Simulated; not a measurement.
## RbHPd (built on the sites of a database entry of LiHPd): a soft mode frozen in

Aim: this structure of RbHPd (built on the sites of a database entry of LiHPd) is to be tested for unstable modes, and one is followed downhill.

Method: DFT PBEsol, scalar-relativistic, plane waves, PAW.

The structure was built from a prototype and need not be the compound's stable phase.

## (1) Set-up

Symmetry: P4/mmm, No. 123, tetragonal system. The conventional cell has a = 2.969 Å, b = 2.969 Å, c = 5.438 Å, α = 90.00°, β = 90.00°, γ = 90.00°. Nearest to Rb lie 2 H at 2.72 Å and 4 Rb at 2.97 Å. Nearest to H lie 4 Pd at 2.10 Å and 2 Rb at 2.72 Å. Nearest to Pd lie 4 H at 2.10 Å. Farther neighbours are not listed.

## (2) Response at finite wavevector

The cell comes from relaxations at this level that are not shown. Stability and thermal properties need the whole zone. Linear response on a 4×4×2 q mesh gives force constants as far as a supercell of that size would.

File input.yaml:

```yaml
crystal:
  lattice:
    - [2.9691684273, 0.0, 0.0]
    - [0.0, 2.9691684273, 0.0]
    - [0.0, 0.0, 5.4384714041]
  atoms:
    - { symbol: Rb, position: [0.5, 0.5, 0.5] }
    - { symbol: H, position: [0.5, 0.5, 0.0] }
    - { symbol: Pd, position: [0.0, 0.0, 0.0] }
kpoints:
  mp_grid: { grid: [16, 16, 8] }
hamiltonian:
  xc: pbesol
scf:
  occupations: { method: methfessel_paxton, width: 0.2 }
output:
  eigenvalues: true
phonons:
  method: dfpt
  qmesh: [4, 4, 2]
  temperatures: { t_max: 1000, t_step: 50 }
  qpath:
    path:
      - [[0.0, 0.0, 0.0], [0.0, 0.5, 0.0], [0.5, 0.5, 0.0], [0.0, 0.0, 0.0], [0.0, 0.0, 0.5], [0.0, 0.5, 0.5], [0.5, 0.5, 0.5], [0.0, 0.0, 0.5]]
      - [[0.0, 0.5, 0.0], [0.0, 0.5, 0.5]]
      - [[0.5, 0.5, 0.0], [0.5, 0.5, 0.5]]
    npoints: 10
```

Launch:

```
dft run input.yaml --threads 8 --pin off --max-ram 14336MiB --backend cpu --events-out ev --progress --plain --runs-dir out
```

Numbers of over 12 decimals in the logs are rounded to 6 here.

What it wrote:

```text
Engine: dft, x86_64-unknown-linux-gnu
Pseudopotentials: kind: paw
Pseudopotential: Rb, paw, valence charge 9, recommended cutoff 420 eV (normal), Rb.paw
Pseudopotential: H, paw, valence charge 1, recommended cutoff 420 eV (normal), H.paw
Pseudopotential: Pd, paw, valence charge 18, recommended cutoff 420 eV (normal), Pd.paw
Functional definition: PBEsol
  exchange = pbesol_x
  correlation = pbesol_c
Crystal: 3 atoms, lattice volume = 47.945 Å³
Basis set: ecut = 420 eV, 927 PW (Γ), exchange–correlation on 40×40×80 points (8 copies of the dense FFT grid, shifted against one another)
Bands: 18, of which v1, the nominal top of the filled ones, is band 14 counted from 1 (13 counted from 0)
Symmetry: 16 space group operations
k-points: 225 of 2048
Non-local potential: Rb, projectors of the file, l = 0: 3, l = 1: 2, l = 2: 2
Non-local potential: H, projectors of the file, l = 0: 2, l = 1: 1
Non-local potential: Pd, projectors of the file, l = 0: 2, l = 1: 2, l = 2: 2, l = 3: 1
PAW form: soft (Blöchl's): semilocal exchange-correlation on the pseudo side does not see the compensation charge
PAW frozen core: Rb, regenerated for the run's functional, and the local potential with it (the file was generated under x = pbe(κ = 0.804, μ = 0.219515), c = pbe(β = 0.066725))
PAW frozen core: Pd, regenerated for the run's functional, and the local potential with it (the file was generated under x = pbe(κ = 0.804, μ = 0.219515), c = pbe(β = 0.066725))
PAW one-centre angular grid: Rb, 110 points (default); XC on 64 Gauss nodes
PAW one-centre angular grid: H, 110 points (default); XC on 64 Gauss nodes
PAW one-centre angular grid: Pd, 590 points (default); XC on 64 Gauss nodes
Initial density: superposition of atomic densities (neutral atoms: chi_scale 0, normalization atom), corrected by the library's trained network
Initial wavefunctions: pseudopotential atomic-orbital guess
Functional: x = pbesol(κ = 0.804, μ = 0.123457), c = pbesol(β = 0.046)
SCF iter   1: F=—  HF=-10138.951548 eV  |F-HF|=—  |Δ(HF+E_count)|=         —  Δρ=8.35e-3  dr2=5.09e-2  ethr=1.77e-3  ⟨swp⟩=5.3  Hψ=20746  notcnv=0
preconditioner: auto → Kerker (q_TF=auto, 2.494 Å⁻¹)  [metal: Δε(μ)=0.028 eV  Ē_g=9.693 eV  σ=0.200 eV  W_gap=0.12  n_scr=16 (ndim 8)  ℏωp=22.8 eV  f_vac=0.000  D(μ)=0.47/eV (n_scr^D=2)]
SCF iter   2: F=—  HF=-10138.943923 eV  |F-HF|=—  |Δ(HF+E_count)|=   7.62e-3  S|Δr|=    0.00e0  Δρ=3.18e-3  dr2=9.76e-3  ethr=1.82e-4  ⟨swp⟩=2.2  Hψ=6983  notcnv=0
SCF iter   3: F=—  HF=-10138.942533 eV  |F-HF|=—  |Δ(HF+E_count)|=   1.39e-3  S|Δr|=    0.00e0  Δρ=1.65e-3  dr2=4.74e-3  ethr=3.49e-5  ⟨swp⟩=1.0  Hψ=4051  notcnv=0
SCF iter   4: F=—  HF=-10138.941331 eV  |F-HF|=—  |Δ(HF+E_count)|=   1.20e-3  S|Δr|=    0.00e0  Δρ=6.57e-4  dr2=4.27e-4  ethr=1.69e-5  ⟨swp⟩=2.0  Hψ=4839  notcnv=0
SCF iter   5: F=—  HF=-10138.941194 eV  |F-HF|=—  |Δ(HF+E_count)|=   1.37e-4  S|Δr|=    0.00e0  Δρ=2.26e-4  dr2=4.33e-5  ethr=1.52e-6  ⟨swp⟩=2.1  Hψ=5480  notcnv=0
SCF iter   6: F=—  HF=-10138.941189 eV  |F-HF|=—  |Δ(HF+E_count)|=   5.72e-6  S|Δr|=    0.00e0  Δρ=6.24e-5  dr2=2.79e-6  ethr=1.55e-7  ⟨swp⟩=2.2  Hψ=5610  notcnv=0
SCF iter   7: F=—  HF=-10138.941187 eV  |F-HF|=—  |Δ(HF+E_count)|=   1.66e-6  S|Δr|=    0.00e0  Δρ=1.16e-5  dr2=6.23e-8  ethr=9.97e-9  ⟨swp⟩=2.3  Hψ=5293  notcnv=0
SCF iter   8: F=—  HF=-10138.941187 eV  |F-HF|=—  |Δ(HF+E_count)|=   8.97e-9  S|Δr|=    0.00e0  Δρ=1.66e-6  dr2=1.09e-9  ethr=2.23e-10  ⟨swp⟩=2.1  Hψ=5602  notcnv=0
SCF iter   9: F=—  HF=-10138.941187 eV  |F-HF|=—  |Δ(HF+E_count)|=  4.02e-10  S|Δr|=    0.00e0  Δρ=3.21e-7  dr2=4.18e-11  ethr=3.89e-12  ⟨swp⟩=2.4  Hψ=6199  notcnv=0
SCF iter  10: F=-10138.941187 eV  HF=-10138.941187 eV  |F-HF|=3.64e-12  |Δ(HF+E_count)|=  1.82e-11  S|Δr|=    0.00e0  Δρ=7.64e-8  dr2=3.04e-12  ethr=1.00e-12  ⟨swp⟩=6.0  Hψ=17986  notcnv=0
the search or the solves at the SCF's close seem to have found levels that the self-consistency loop had missed (the run counts 2). By its estimate they hold under 1e-12 electrons; where the run keeps them, the occupations were computed again with them
SCF 1 converged in 10 iterations: F = -10138.941187 eV  dr2 = 3.04e-12
  greatest PAW one-centre occupation: 0.999 electrons in one spin orbital (limit 2), on the Pd atom at site 2 (counted from 0), in its partial waves of l = 0
Initial density: read from a saved state, or passed on in memory by an earlier SCF of this step, an earlier step, the calling program or the single point that the run made first
iter 1 solved again at ethr=2.38e-6 eV; its pass at ethr=3.10e-3 eV (dr2=6.67e-4 eV) is discarded
SCF iter   1: F=—  HF=-10138.941188 eV  |F-HF|=—  |Δ(HF+E_count)|=         —  Δρ=1.73e-6  dr2=1.25e-9  ethr=2.38e-6  ⟨swp⟩=3.1  Hψ=31215  notcnv=0
eigensolver tolerance schedule: the retry pair's looser diagonalisation over-reported the residual by 534039.56 of it (diagonalisation noise at an unbounded share of the residual, at the tolerance the schedule requests for it); recorded, not acted on — ethr = c·dr2/N_el stays at c = 1.0e-1
preconditioner: auto → Kerker (q_TF=auto, 2.494 Å⁻¹)  [metal: Δε(μ)=0.040 eV  Ē_g=9.761 eV  σ=0.200 eV  W_gap=0.17  n_scr=16 (ndim 8)  ℏωp=22.8 eV  f_vac=0.000  D(μ)=0.47/eV (n_scr^D=2)]
SCF iter   2: F=—  HF=-10138.941187 eV  |F-HF|=—  |Δ(HF+E_count)|=   1.30e-6  S|Δr|=    0.00e0  Δρ=7.71e-7  dr2=1.83e-10  ethr=4.46e-12  ⟨swp⟩=4.5  Hψ=12298  notcnv=0
SCF iter   3: F=—  HF=-10138.941187 eV  |F-HF|=—  |Δ(HF+E_count)|=  2.18e-11  S|Δr|=    0.00e0  Δρ=5.17e-7  dr2=6.17e-11  ethr=1.00e-12  ⟨swp⟩=1.0  Hψ=4050  notcnv=0
SCF iter   4: F=—  HF=-10138.941187 eV  |F-HF|=—  |Δ(HF+E_count)|=  3.64e-12  S|Δr|=    0.00e0  Δρ=3.25e-7  dr2=3.42e-11  ethr=1.00e-12  ⟨swp⟩=1.0  Hψ=4050  notcnv=0
SCF iter   5: F=—  HF=-10138.941187 eV  |F-HF|=—  |Δ(HF+E_count)|=  3.64e-12  S|Δr|=    0.00e0  Δρ=1.76e-7  dr2=1.23e-11  ethr=1.00e-12  ⟨swp⟩=1.0  Hψ=4050  notcnv=0
SCF iter   6: F=-10138.941187 eV  HF=-10138.941187 eV  |F-HF|=5.46e-12  |Δ(HF+E_count)|=    0.00e0  S|Δr|=    0.00e0  Δρ=1.31e-7  dr2=7.60e-12  ethr=1.00e-12  ⟨swp⟩=2.1  Hψ=6377  notcnv=0
SCF 2 converged in 6 iterations: F = -10138.941187 eV  dr2 = 7.60e-12
phonons: the bands overlap, so this run is a metal and interpolates without the dipole-dipole term. If the crystal is really an insulator or semiconductor, its LO-TO splitting is missing
NSCF: frozen V_eff on 225 k-points
[...]
NSCF: frozen V_eff on 405 k-points
DFPT response loops at q = (0, 0, 0) (fractional): preconditioner auto → Kerker (q_TF=auto, 2.494 Å⁻¹) (partly filled bands, converged f_vac=0.000); β = 1.00, the filter's whole step (`scf.mixing.beta` (0.50) is not read by the response loops under this deck's `scf.mixing.preconditioner`; to damp them name `kerker` or `kerker_dos`, under which they read `scf.mixing.beta`, and type it under 1.00, their step now; both keys bind the ground state too); Broyden in place of MSR1
NSCF: frozen V_eff on 810 k-points
DFPT response loops at q = (0, 0, -0.5) (fractional): mixed as the last ones told, above
NSCF: frozen V_eff on 1440 k-points
DFPT response loops at q = (0, 0.25, 0) (fractional): mixed as the last ones told, above
NSCF: frozen V_eff on 1440 k-points
DFPT response loops at q = (0, 0.25, -0.5) (fractional): mixed as the last ones told, above
NSCF: frozen V_eff on 810 k-points
DFPT response loops at q = (0, -0.5, 0) (fractional): mixed as the last ones told, above
NSCF: frozen V_eff on 810 k-points
DFPT response loops at q = (0, -0.5, -0.5) (fractional): mixed as the last ones told, above
NSCF: frozen V_eff on 2560 k-points
DFPT response loops at q = (0.25, 0.25, 0) (fractional): mixed as the last ones told, above
NSCF: frozen V_eff on 2560 k-points
DFPT response loops at q = (0.25, 0.25, -0.5) (fractional): mixed as the last ones told, above
NSCF: frozen V_eff on 1440 k-points
DFPT response loops at q = (0.25, -0.5, 0) (fractional): mixed as the last ones told, above
NSCF: frozen V_eff on 1440 k-points
DFPT response loops at q = (0.25, -0.5, -0.5) (fractional): mixed as the last ones told, above
NSCF: frozen V_eff on 810 k-points
DFPT response loops at q = (-0.5, -0.5, 0) (fractional): mixed as the last ones told, above
NSCF: frozen V_eff on 810 k-points
DFPT response loops at q = (-0.5, -0.5, -0.5) (fractional): mixed as the last ones told, above
SCF converged after 10 iterations
Stability not checked: this state was not tested for a lower state beside it, because cold or Methfessel-Paxton smearing, or corrected tetrahedra, fill the levels in a way that the test cannot read (fill_not_monotonic; see scf.lower_state_search)
Free energy (F): -10138.941187 eV
Harris-Foulkes:  -10138.941187 eV  (|F-HF|=3.64e-12)
Internal energy: -10138.941610 eV  (E = F + TS)
E sigma→0 (E₀):  -10138.941293 eV
Entropy (-TS):   0.000423 eV (0.141 meV/atom)
Fermi energy:    12.362569 eV
Step filling:    the computed levels leave a gap of 0.0173 eV = 0.1 smearing widths at the electron count; against every level under it full and every level over it empty, smearing changes F+E_penalty+E_count by -0.036 meV and its σ→0 estimate by -0.142 meV
--- Per-component energies (eV) ---
  E_band       = -300.306444
  E_kinetic    = 722.366107
  E_local      = -3227.298357  (includes V_loc(G=0)·N_el)
  E_nonlocal   = 395.999451
  E_hartree    = 1269.115740
  E_xc         = -306.535217
  E_vxc        = -360.060051  (∫ρ·V_xc dr)
  E_paw        = -6255.303930  (= ΣΔE_a)
  E_vpaw       = -369.544368  (= ΣTr[D̂ρ^β])
  E_aug_tail   = -0.000772  (compensation charges beyond the density's cutoff)
  E_ewald      = -2737.710827
  E_core_change = 0.426195  (= ΣΔE_core)
  E_smearing   = 0.000423  (= −TS)
  E_closure    = 0.000000  (closes the sum)
  Σ components = -10138.941187   (vs F -10138.941187, Δ=0.00e0)
--- Band table (eV; the first three rows and the last of 225) ---
  k-point 0: bands = [... 10 lower, 8.7844, 10.1629, 10.1629, 10.6128, 13.5800, 14.2876, 14.7055, 19.5950]
  k-point 1: bands = [... 10 lower, 8.8545, 10.1707, 10.1707, 10.6129, 13.1214, 14.4206, 14.6916, 19.4947]
  k-point 2: bands = [... 10 lower, 9.0733, 10.1896, 10.1896, 10.6131, 12.2438, 14.4817, 14.6584, 19.3105]
  k-point 224: bands = [... 10 lower, 9.1585, 9.8723, 11.3183, 11.3797, 13.6099, 13.6099, 15.8792, 17.8141]
--- Phonons (Γ-DFPT): 6 representative perturbations + reference (Σ response iterations 20) ---
  ASR residual: 7.577e-5 → 0.000e0 eV/Å²; symmetrization residual: 2.635e-7 eV/Å²
  ASR residual per site (eV/Å²): 5.08e-5 2.45e-5 7.58e-5
  Γ frequencies (cm⁻¹): -525.81 -525.81 0.00 0.00 0.00 49.07 49.07 123.04 957.90
--- Phonons (arbitrary-q DFPT): 12 irreducible q on the 4×4×2 mesh ---
  q = [0.0000, 0.0000, 0.0000] (star 1, of the zone-centre solve; hermiticity 1.45e-7, symmetrization 6.00e-12): -525.81 -525.81 -0.00 -0.00 0.00 49.07 49.07 123.04 957.90
  q = [0.0000, 0.0000, -0.5000] (star 1, 6 solved perturbations in 1890 linear systems a pass and spin channel, the states on 405 of 2048 k-point pairs; hermiticity 1.86e-7, symmetrization 9.62e-13): -525.27 -525.27 30.57 30.57 32.28 32.28 92.90 119.56 951.84
  q = [0.0000, 0.2500, 0.0000] (star 4, 9 solved perturbations on 720 of 2048 k-point pairs; hermiticity 3.06e-7, symmetrization 6.51e-14): -566.73 -298.34 12.25 32.21 45.13 115.17 115.33 144.96 931.73
  q = [0.0000, 0.2500, -0.5000] (star 4, 9 solved perturbations on 720 of 2048 k-point pairs; hermiticity 5.40e-7, symmetrization 2.78e-14): -566.76 -301.62 29.68 34.18 82.18 98.78 125.14 142.85 932.02
  q = [0.0000, -0.5000, 0.0000] (star 2, 9 solved perturbations on 405 of 2048 k-point pairs; hermiticity 3.22e-8, symmetrization 1.62e-9): -614.87 19.46 39.49 47.67 112.06 124.08 200.51 371.30 906.29
  q = [0.0000, -0.5000, -0.5000] (star 2, 9 solved perturbations on 405 of 2048 k-point pairs; hermiticity 3.72e-8, symmetrization 3.78e-9): -614.21 21.06 36.95 67.52 111.40 128.59 203.57 365.45 908.65
  q = [0.2500, 0.2500, 0.0000] (star 4, 6 solved perturbations in 5880 linear systems a pass and spin channel, the states on 1280 of 2048 k-point pairs; hermiticity 2.53e-7, symmetrization 1.24e-12): -438.57 -249.35 29.56 89.12 113.87 137.68 145.49 151.95 920.72
  q = [0.2500, 0.2500, -0.5000] (star 4, 6 solved perturbations in 5880 linear systems a pass and spin channel, the states on 1280 of 2048 k-point pairs; hermiticity 2.29e-7, symmetrization 6.75e-13): -437.86 -249.36 64.23 99.96 106.85 137.26 145.18 150.31 923.53
  q = [0.2500, -0.5000, 0.0000] (star 4, 9 solved perturbations on 720 of 2048 k-point pairs; hermiticity 1.75e-7, symmetrization 7.63e-9): -321.79 -48.72 15.22 120.05 134.53 142.26 199.40 338.75 912.16
  q = [0.2500, -0.5000, -0.5000] (star 4, 9 solved perturbations on 720 of 2048 k-point pairs; hermiticity 1.05e-7, symmetrization 5.76e-9): -319.57 -47.08 55.82 118.77 137.93 139.91 198.03 335.93 917.29
  q = [-0.5000, -0.5000, 0.0000] (star 1, 6 solved perturbations in 1890 linear systems a pass and spin channel, the states on 405 of 2048 k-point pairs; hermiticity 8.60e-8, symmetrization 2.47e-11): -55.97 -55.97 -43.79 131.24 195.63 195.63 259.18 259.18 911.36
  q = [-0.5000, -0.5000, -0.5000] (star 1, 6 solved perturbations in 1890 linear systems a pass and spin channel, the states on 405 of 2048 k-point pairs; hermiticity 5.79e-8, symmetrization 2.00e-9): -52.43 -52.43 35.24 131.98 193.93 193.93 257.72 257.72 915.42
  sum rule: each row above includes the acoustic sum rule's correction from the zone centre's row sums; it moved no ω² by more than (2.57 cm⁻¹)²
  mesh force constants: q→R imaginary residual 1.61e-18; ASR residual 7.577e-5 → 0.000e0 eV/Å²; symmetrization residual 2.665e-15 eV/Å²
  interpolated dispersion: 93 rows × 9 modes
  density of states and harmonic sums: on the 24×24×12 q-mesh, interpolated from the force constants of a 4×4×2 supercell (no non-analytic term)
  largest difference from the sums on the solved wave vectors: F 3.34e-2 eV, S 3.36e-5 and C_V 3.44e-6 eV/K
  zero-point energy: 0.103358 eV/cell   skipped modes (ω ≤ 0): 1276, of them read as no rigid motion or as one in doubt: 1273 (1.999e0 modes/cell left out, lowest -614.87 cm⁻¹)   left out of the sums: 2.22e-1 of the cell's modes: C_V's classical limit lies that fraction below 3 k_B per atom; for a crystal, a wire or a layer, F and S can be off by more, and a phonons.interpolated_qmesh denser along its periods is the remedy for the sampling
```

It took 7.3 min on 8 threads of Intel Xeon Platinum 8259CL at 2.50GHz (Skylake/Cascade Lake), shared host; peak memory 2.6 GiB.

This step gave:

```
volume per atom                                         : 15.98 Å³
gap on the k-mesh                                       : 0 eV
sum-rule residual before enforcement                    : 7.58e-5 eV/Å²
lowest frequency on the path                            : -614.9 cm⁻¹
point group                                             : 4/mmm
highest frequency on the path or at a solved wavevector : 957.9 cm⁻¹
highest optical mode at the zone centre (no LO-TO term) : 957.9 cm⁻¹
lowest optical zone-centre mode                         : -525.8 cm⁻¹
lowest mode on the q mesh (acoustic modes at Γ apart)   : -614.9 cm⁻¹
```

Frequencies (cm⁻¹) solved at each irreducible wavevector; negative means imaginary. Frequencies by wavevector, by row:

| q in reciprocal lattice units | star | mode 1 | mode 2 | mode 3 | mode 4 | mode 5 | mode 6 | mode 7 | mode 8 | mode 9 |
| --- | --- | --- | --- | --- | --- | --- | --- | --- | --- | --- |
| 0 0 0 | 1 | -525.8 | -525.8 | 0 | 0 | 0 | 49.1 | 49.1 | 123 | 957.9 |
| 0 0 -0.5 | 1 | -525.3 | -525.3 | 30.6 | 30.6 | 32.3 | 32.3 | 92.9 | 119.6 | 951.8 |
| 0 0.25 0 | 4 | -566.7 | -298.3 | 12.2 | 32.2 | 45.1 | 115.2 | 115.3 | 145 | 931.7 |
| 0 0.25 -0.5 | 4 | -566.8 | -301.6 | 29.7 | 34.2 | 82.2 | 98.8 | 125.1 | 142.8 | 932 |
| 0 -0.5 0 | 2 | -614.9 | 19.5 | 39.5 | 47.7 | 112.1 | 124.1 | 200.5 | 371.3 | 906.3 |
| 0 -0.5 -0.5 | 2 | -614.2 | 21.1 | 37 | 67.5 | 111.4 | 128.6 | 203.6 | 365.4 | 908.6 |
| 0.25 0.25 0 | 4 | -438.6 | -249.3 | 29.6 | 89.1 | 113.9 | 137.7 | 145.5 | 151.9 | 920.7 |
| 0.25 0.25 -0.5 | 4 | -437.9 | -249.4 | 64.2 | 100 | 106.8 | 137.3 | 145.2 | 150.3 | 923.5 |
| 0.25 -0.5 0 | 4 | -321.8 | -48.7 | 15.2 | 120 | 134.5 | 142.3 | 199.4 | 338.8 | 912.2 |
| 0.25 -0.5 -0.5 | 4 | -319.6 | -47.1 | 55.8 | 118.8 | 137.9 | 139.9 | 198 | 335.9 | 917.3 |
| -0.5 -0.5 0 | 1 | -56 | -56 | -43.8 | 131.2 | 195.6 | 195.6 | 259.2 | 259.2 | 911.4 |
| -0.5 -0.5 -0.5 | 1 | -52.4 | -52.4 | 35.2 | 132 | 193.9 | 193.9 | 257.7 | 257.7 | 915.4 |

Interpolated from a 4×4×2 q mesh. The phonon branches at the labelled points (cm⁻¹):

| point | branch 1 | branch 2 | branch 3 | branch 4 | branch 5 | branch 6 | branch 7 | branch 8 | branch 9 |
| --- | --- | --- | --- | --- | --- | --- | --- | --- | --- |
| Γ | -526 | -526 | 0 | 0 | 0 | 49 | 49 | 123 | 958 |
| halfway | -567 | -298 | 12 | 32 | 45 | 115 | 115 | 145 | 932 |
| X | -615 | 20 | 40 | 48 | 112 | 124 | 200 | 371 | 906 |
| halfway | -322 | -49 | 15 | 120 | 134 | 142 | 199 | 339 | 912 |
| M | -56 | -56 | -44 | 131 | 196 | 196 | 259 | 259 | 911 |
| halfway | -439 | -249 | 30 | 89 | 114 | 138 | 146 | 152 | 921 |
| Γ | -526 | -526 | 0 | 0 | 0 | 49 | 49 | 123 | 958 |
| halfway | -526 | -526 | 16 | 16 | 44 | 44 | 63 | 123 | 955 |
| Z | -525 | -525 | 31 | 31 | 32 | 32 | 93 | 120 | 952 |
| halfway | -567 | -302 | 30 | 34 | 82 | 99 | 125 | 143 | 932 |
| R | -614 | 21 | 37 | 68 | 111 | 129 | 204 | 365 | 909 |
| halfway | -320 | -47 | 56 | 119 | 138 | 140 | 198 | 336 | 917 |
| A | -52 | -52 | 35 | 132 | 194 | 194 | 258 | 258 | 915 |
| halfway | -438 | -249 | 64 | 100 | 107 | 137 | 145 | 150 | 924 |
| Z | -525 | -525 | 31 | 31 | 32 | 32 | 93 | 120 | 952 |
| jump to X | -615 | 20 | 40 | 48 | 112 | 124 | 200 | 371 | 906 |
| halfway | -614 | 20 | 38 | 59 | 112 | 126 | 202 | 368 | 908 |
| R | -614 | 21 | 37 | 68 | 111 | 129 | 204 | 365 | 909 |
| jump to M | -56 | -56 | -44 | 131 | 196 | 196 | 259 | 259 | 911 |
| halfway | -54 | -54 | -18 | 132 | 195 | 195 | 258 | 258 | 913 |
| A | -52 | -52 | 35 | 132 | 194 | 194 | 258 | 258 | 915 |

The phonon branches as a text plot (rows in cm⁻¹):

```
    925 |********************************************************
    860 |
    794 |
    729 |
    663 |
    597 |
    532 |
    466 |
    401 |      **                                         **
    335 |     *  ***                    ******              **
    270 |           ******                    ******          ***
    204 |    *************             **************     *******
    139 |****************************** *************************
     73 |*********        *********************   ************
      8 |***********     ******************    ***      ****** **
    -58 |        ********                  ********           ***
   -123 |           *   **                    *   **
   -189 |                                    *      *
   -254 |          *     **                        * *
   -320 |   *              *          *             * *
   -386 |  *      *                         *
   -451 |                 * **       *               * *
   -517 |**      *         ***********     *          ****
   -582 |  ******                     *****               ****
         Γ     X      M        Γ   Z     R      A       Z|X R|M A
```

Symmetry leaves 12 wavevectors to solve. The lowest mode among them, the acoustic zeros apart, lies at q = (0, -0.5, 0) and is imaginary, 614.9i cm⁻¹, so the energy falls along it.

(Continued in part 2 of 3.)

[Logs are printed without paths, hosts, clocks, repeated set-up lines and the standing remarks that a program may print on its own settings, such as how far it seeks lower states.]

[Hosts, paths, dates, database ids (printed as entryN), source tags and the programs' standing remarks are cut or masked in the printed files.]
